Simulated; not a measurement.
Computed with CAM-B3LYP-D3(BJ)/def2-TZVP. No frequencies were computed at this level.

Input for the program:
```yaml
crystal:
  periodic: [false, false, false]
  atoms:
    - { symbol: Si, position_ang: [1.070845, 0.109658, 0.22198] }
    - { symbol: Si, position_ang: [-1.070854, -0.109659, -0.221973] }
    - { symbol: H, position_ang: [1.993749, -0.949205, -0.208113] }
    - { symbol: H, position_ang: [1.753215, 1.346305, -0.18175] }
    - { symbol: H, position_ang: [-1.993744, 0.949215, 0.208114] }
    - { symbol: H, position_ang: [-1.75321, -1.346314, 0.181744] }
basis:
  gaussian: { orbitals: def2-tzvp }
hamiltonian:
  xc: cam_b3lyp
  dispersion: d3bj
relax:
  max_steps: 150
```

Output:

```
Functional definition: CAM-B3LYP
698 factors; their error is unknown
256 factors; integrals over basis functions are off by at most 3.0e-6 eV
mean field evaluation 1: about -15818.5127 eV, gradient 8.4e0 eV
mean field evaluation 2: about -15818.7707 eV, gradient 2.8e0 eV
mean field evaluation 4: about -15818.7940 eV, gradient 1.7e-1 eV
mean field evaluation 8: about -15818.8417 eV, gradient 1.3e-2 eV
mean field evaluation 16: about -15818.8417 eV, gradient 1.7e-5 eV
mean field -15818.84170925 eV, -581.3317104189 hartree, gradient 1.7e-5 eV, S^2 0.000000; 0 other end points of the search recorded, 0 dependent functions left out
reference -15818.84182999 eV, -581.3317148562 hartree; 16, 16 occupied and 82, 82 virtual orbitals, 698 factors
relax step   1: F+E_penalty+E_count = -15818.94876520 eV  Δ(F+E_penalty+E_count) = +0.000e0 eV  max|allowed force component| = 3.651e-1 eV/Å  Δτ_max = 0.0000 Å  (26 SCF iters, accepted)
these checks for a lower state are left out or cut short: starts, cluster_reference, orbital_swaps, neighbouring_geometries, increment
698 factors; their error is unknown
256 factors; integrals over basis functions are off by at most 3.4e-6 eV
mean field -15818.92600094 eV, -581.3348080813 hartree, gradient 1.7e-5 eV, S^2 0.000000; 0 other end points of the search recorded, 0 dependent functions left out
reference -15818.92611998 eV, -581.3348124559 hartree; 16, 16 occupied and 82, 82 virtual orbitals, 698 factors
relax step   2: F+E_penalty+E_count = -15819.03363785 eV  Δ(F+E_penalty+E_count) = -8.487e-2 eV  max|allowed force component| = 3.031e-1 eV/Å  Δτ_max = 0.1048 Å  (29 SCF iters, accepted)
these checks for a lower state are left out or cut short: starts, cluster_reference, orbital_swaps, neighbouring_geometries, increment
698 factors; their error is unknown
256 factors; integrals over basis functions are off by at most 2.5e-6 eV
mean field evaluation 32: about -15818.9301 eV, gradient 2.5e-5 eV
mean field -15818.93005496 eV, -581.3349570639 hartree, gradient 2.5e-5 eV, S^2 0.000000; 0 other end points of the search recorded, 0 dependent functions left out
reference -15818.93017234 eV, -581.3349613776 hartree; 16, 16 occupied and 82, 82 virtual orbitals, 698 factors
relax step   3: F+E_penalty+E_count = -15819.03797481 eV  Δ(F+E_penalty+E_count) = -4.337e-3 eV  max|allowed force component| = 1.146e0 eV/Å  Δτ_max = 0.0784 Å  (28 SCF iters, accepted)
these checks for a lower state are left out or cut short: starts, cluster_reference, orbital_swaps, neighbouring_geometries, increment
698 factors; their error is unknown
256 factors; integrals over basis functions are off by at most 2.8e-6 eV
mean field -15818.95977748 eV, -581.3360493462 hartree, gradient 6.9e-5 eV, S^2 0.000000; 0 other end points of the search recorded, 0 dependent functions left out
reference -15818.95989471 eV, -581.3360536544 hartree; 16, 16 occupied and 82, 82 virtual orbitals, 698 factors
relax step   4: F+E_penalty+E_count = -15819.06706192 eV  Δ(F+E_penalty+E_count) = -2.909e-2 eV  max|allowed force component| = 8.177e-2 eV/Å  Δτ_max = 0.0407 Å  (28 SCF iters, accepted)
these checks for a lower state are left out or cut short: starts, cluster_reference, orbital_swaps, neighbouring_geometries, increment
698 factors; their error is unknown
256 factors; integrals over basis functions are off by at most 2.7e-6 eV
mean field -15818.96218833 eV, -581.3361379435 hartree, gradient 6.5e-5 eV, S^2 0.000000; 0 other end points of the search recorded, 0 dependent functions left out
reference -15818.96230546 eV, -581.3361422480 hartree; 16, 16 occupied and 82, 82 virtual orbitals, 698 factors
relax step   5: F+E_penalty+E_count = -15819.06956921 eV  Δ(F+E_penalty+E_count) = -2.507e-3 eV  max|allowed force component| = 3.786e-2 eV/Å  Δτ_max = 0.0140 Å  (26 SCF iters, accepted)
these checks for a lower state are left out or cut short: starts, cluster_reference, orbital_swaps, neighbouring_geometries, increment
698 factors; their error is unknown
256 factors; integrals over basis functions are off by at most 2.6e-6 eV
mean field -15818.96300121 eV, -581.3361678164 hartree, gradient 6.5e-5 eV, S^2 0.000000; 0 other end points of the search recorded, 0 dependent functions left out
reference -15818.96311826 eV, -581.3361721176 hartree; 16, 16 occupied and 82, 82 virtual orbitals, 698 factors
relax step   6: F+E_penalty+E_count = -15819.07039984 eV  Δ(F+E_penalty+E_count) = -8.306e-4 eV  max|allowed force component| = 9.419e-3 eV/Å  Δτ_max = 0.0190 Å  (27 SCF iters, accepted)
these checks for a lower state are left out or cut short: starts, cluster_reference, orbital_swaps, neighbouring_geometries, increment
698 factors; their error is unknown
256 factors; integrals over basis functions are off by at most 2.5e-6 eV
mean field -15818.96311836 eV, -581.3361721215 hartree, gradient 6.5e-5 eV, S^2 0.000000; 0 other end points of the search recorded, 0 dependent functions left out
reference -15818.96323538 eV, -581.3361764217 hartree; 16, 16 occupied and 82, 82 virtual orbitals, 698 factors
relax step   7: F+E_penalty+E_count = -15819.07050162 eV  Δ(F+E_penalty+E_count) = -1.018e-4 eV  max|allowed force component| = 3.749e-3 eV/Å  Δτ_max = 0.0099 Å  (27 SCF iters, accepted)
698 factors; their error is unknown
256 factors; integrals over basis functions are off by at most 2.5e-6 eV
mean field evaluation 64: about -15818.9158 eV, gradient 2.2e-2 eV
mean field -15818.96311836 eV, -581.3361721215 hartree, gradient 6.5e-5 eV, S^2 0.000000; 1 other end points of the search recorded, 0 dependent functions left out
reference -15818.96323538 eV, -581.3361764217 hartree; 16, 16 occupied and 82, 82 virtual orbitals, 698 factors
Total energy: -15819.07061863 eV, -581.3401226836 hartree
Atom 0 at     1.054558     0.110111     0.033964 Å, force     0.003748     0.000415    -0.001904 eV/Å
Atom 1 at    -1.054558    -0.110111    -0.033961 Å, force    -0.003749    -0.000415     0.001898 eV/Å
Atom 2 at     1.954965    -1.038760    -0.150951 Å, force     0.000836     0.000347     0.000524 eV/Å
Atom 3 at     1.696848     1.424554    -0.122661 Å, force     0.000891    -0.000178     0.000518 eV/Å
Atom 4 at    -1.954964     1.038760     0.150955 Å, force    -0.000835    -0.000349    -0.000520 eV/Å
Atom 5 at    -1.696848    -1.424555     0.122656 Å, force    -0.000891     0.000180    -0.000514 eV/Å
Dipole moment:    -0.000000    -0.000000     0.000000 e Å
```

Cost: very roughly 21 core-seconds.
